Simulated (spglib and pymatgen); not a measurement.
Total pair distribution g(r) of the ideal crystal, all pairs weighted alike, broadened by a Gaussian of σ = 0.08 Å:

(r (Å), g(r)): (2.1, 0.00); (2.2, 0.05); (2.3, 0.96); (2.4, 4.24); (2.5, 4.36); (2.6, 1.05); (2.7, 0.06); (2.8, 0.00); (2.9, 0.00); (3.0, 0.00); (3.1, 0.01); (3.2, 0.25); (3.3, 1.95); (3.4, 4.16); (3.5, 3.30); (3.6, 1.98); (3.7, 1.23); (3.8, 0.40); (3.9, 0.04); (4.0, 0.10); (4.1, 0.88); (4.2, 1.76); (4.3, 0.82); (4.4, 0.09); (4.5, 0.00); (4.6, 0.00); (4.7, 0.04); (4.8, 0.42); (4.9, 1.63); (5.0, 2.22); (5.1, 0.83); (5.2, 0.17); (5.3, 0.93); (5.4, 2.11); (5.5, 1.13); (5.6, 0.14); (5.7, 0.08); (5.8, 0.76); (5.9, 2.37); (6.0, 3.30)

Question: Pick the candidate that matches the pair distribution.
A. Ti3(SeS2)2, P3m1 (No. 156), a = b = 3.4649 Å, c = 18.2812 Å, α = β = 90.00°, γ = 120.00°
B. Nb2BS, P6₃/mmc (No. 194), a = b = 3.3730 Å, c = 11.6978 Å, α = β = 90.00°, γ = 120.00°
C. Ti2VS4, C2/m (No. 12), a = 12.9457 Å, b = 3.4473 Å, c = 6.0651 Å, α = γ = 90.00°, β = 116.74°
D. TiNbS4, C2/m (No. 12), a = 13.4626 Å, b = 3.4019 Å, c = 5.9113 Å, α = γ = 90.00°, β = 116.02°

Answer: D, TiNbS4, C2/m (No. 12), a = 13.4626 Å, b = 3.4019 Å, c = 5.9113 Å, α = γ = 90.00°, β = 116.02°

Other candidates: Ti2VS4, DFT-relaxed, Materials Project mp-1025368; Ti3(SeS2)2, DFT-relaxed, Materials Project mp-1217140; Nb2BS, DFT-relaxed, Materials Project mp-2647093.

Structure: Materials Project mp-34289, relaxed with DFT. Analysis: spglib and pymatgen, 0.01 Å.
